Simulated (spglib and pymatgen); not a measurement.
```
CELL_PARAMETERS angstrom
      9.57207     0.00000     0.00000
     -4.78604     8.28966     0.00000
      0.00000     0.00000     7.45420
ATOMIC_POSITIONS crystal
  Sr 0.33333 0.66667 0.00000
  Sr 0.66667 0.33333 0.00000
  Sr 0.66667 0.33333 0.50000
  Sr 0.33333 0.66667 0.50000
  Sr 0.25322 0.00000 0.25000
  Sr 0.74678 0.00000 0.75000
  Sr 0.25322 0.25322 0.75000
  Sr 0.74678 0.74678 0.25000
  Sr 0.00000 0.25322 0.25000
  Sr 0.00000 0.74678 0.75000
  Sb 0.61032 0.00000 0.25000
  Sb 0.38968 0.00000 0.75000
  Sb 0.61032 0.61032 0.75000
  Sb 0.38968 0.38968 0.25000
  Sb 0.00000 0.61032 0.25000
  Sb 0.00000 0.38968 0.75000
```

Give the reciprocal lattice vectors (with 2π) and the volume of the Brillouin zone.

rows in 1/Å:
```
0.6564  0.3790  0.0000
0.0000  0.7580  0.0000
0.0000  0.0000  0.8429
```

Zone volume 0.4194 Å⁻³.

Reduce the Γ-centred 3×3×3 Monkhorst–Pack mesh by symmetry and time reversal: how many points are left?

6 of 27.

Which high-symmetry points and path would a band plot use?

One answer among several that fit: the path of Hinuma et al. (seekpath, lattice type hP2): Γ–M, M–K, K–Γ, Γ–A, A–L, L–H, H–A, L–M, H–K.

| point | k1 | k2 | k3 |
|---|---|---|---|
| Γ | 0.0000 | 0.0000 | 0.0000 |
| M | 0.5000 | 0.0000 | 0.0000 |
| K | 0.3333 | 0.3333 | 0.0000 |
| A | 0.0000 | 0.0000 | 0.5000 |
| L | 0.5000 | 0.0000 | 0.5000 |
| H | 0.3333 | 0.3333 | 0.5000 |

Structure: Materials Project mp-2585, relaxed with DFT. By spglib and pymatgen, symprec 0.01 Å.
